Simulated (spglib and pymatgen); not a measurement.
The cell below is in an arbitrary setting: basis, origin, orientation and order of atoms are not standard.

```yaml
crystal:
  lattice:
    - [8.86988, 0.00000, -12.14764]
    - [4.21501, 2.53372, 12.14764]
    - [-4.36163, -2.53372, 0.00000]
  atoms:
    - { symbol: Al, position: [0.66324, 0.80158, 0.13888] }
    - { symbol: Al, position: [0.01784, 0.81198, 0.14928] }
    - { symbol: Al, position: [0.34054, 0.80678, 0.14408] }
    - { symbol: Al, position: [0.84054, 0.80678, 0.14408] }
    - { symbol: Cu, position: [0.84054, 0.80678, 0.64408] }
    - { symbol: Cu, position: [0.34054, 0.30678, 0.14408] }
    - { symbol: Cu, position: [0.67424, 0.30648, 0.14378] }
    - { symbol: Cu, position: [0.50624, 0.80988, 0.14718] }
    - { symbol: Cu, position: [0.17424, 0.80648, 0.64378] }
    - { symbol: Cu, position: [0.00684, 0.30708, 0.14438] }
    - { symbol: Cu, position: [0.50684, 0.80708, 0.64438] }
    - { symbol: Cu, position: [0.17484, 0.80368, 0.14098] }
    - { symbol: Mg, position: [0.00684, 0.43378, 0.77108] }
    - { symbol: Mg, position: [0.34704, 0.18388, 0.52118] }
    - { symbol: Mg, position: [0.33404, 0.42968, 0.76698] }
    - { symbol: Mg, position: [0.67714, 0.42588, 0.76318] }
    - { symbol: Mg, position: [0.00394, 0.18768, 0.52498] }
    - { symbol: Mg, position: [0.67424, 0.17978, 0.51708] }
```

**Question.** Reduce this cell to its standard setting and name the space group.

**Answer.** Monoclinic, point group 2/m, Pearson symbol mS36; the primitive cell holds 18 atoms. Sites, in one of the equivalent choices of origin:

Space group C2/m (No. 12); a = 8.723 Å, b = 5.067 Å, c = 12.149 Å, α = γ = 90.00°, β = 90.69°

| atom | site | symmetry | x | y | z |
|---|---|---|---|---|---|
| Mg | 4i | m | 0.1663 | 0.0000 | 0.4607 |
| Mg | 4i | m | 0.1634 | 0.0000 | 0.2175 |
| Mg | 4i | m | 0.4935 | 0.0000 | 0.1294 |
| Al | 4i | m | 0.3227 | 0.5000 | 0.1721 |
| Al | 2d | 2/m | 0.0000 | 0.5000 | 0.5000 |
| Al | 2a | 2/m | 0.0000 | 0.0000 | 0.0000 |
| Cu | 4i | m | 0.3343 | 0.0000 | 0.6626 |
| Cu | 4e | -1 | 0.2500 | 0.2500 | 0.0000 |
| Cu | 8j | 1 | 0.0837 | 0.2500 | 0.6660 |

The structure is the DFT-relaxed one (GGA, GGA+U or r2SCAN) of Materials Project entry mp-1222208. Analysis: spglib and pymatgen, 0.01 Å.
